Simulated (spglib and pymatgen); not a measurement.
## TlS in R-3m

Space group R-3m, hexagonal axes (No. 166); a = b = 4.003 Å, c = 21.911 Å, α = β = 90.00°, γ = 120.00°

```
atom  site  symmetry       x       y       z
----  ----  --------  ------  ------  ------
Tl      3a       -3m  0.0000  0.0000  0.0000
Tl      3b       -3m  0.0000  0.0000  0.5000
S       6c        3m  0.0000  0.0000  0.2649
```

Task: Decompose the zone-centre vibrations into irreducible representations and say which are IR or Raman active.

Result: Point group -3m, 4 atoms in the primitive cell, 12 modes. Γ = A1g + Eg + 3A2u + 3Eu. Acoustic: A2u + Eu. IR active: 2A2u + 2Eu. Raman active: A1g + Eg. Silent: none. (Labels as in phonopy's character tables, standard setting.)

Task: Can this crystal be polar, piezoelectric or chiral, and how many independent tensor components has it?

Result: 
```
Item                                                                                                   Value
------------------------  ----------------------------------------------------------------------------------
Point group                                                                                              -3m
Centre of inversion                                                                                      yes
Chiral (Sohncke) group                                                                                    no
Spontaneous polarisation                                                                           forbidden
Dielectric tensor                                                      2 independent; non-zero ε11, ε22, ε33
Piezoelectric tensor                                                                                all zero
Elastic tensor            6 independent; non-zero C11, C12, C13, C14, C22, C23, C24, C33, C44, C55, C56, C66
```

(Cartesian frame: a along x, b in the xy plane; Voigt indices.)

Coordinates from mp-998912 of the Materials Project (computed, not measured). (spglib and pymatgen; tolerance 0.01 Å.)
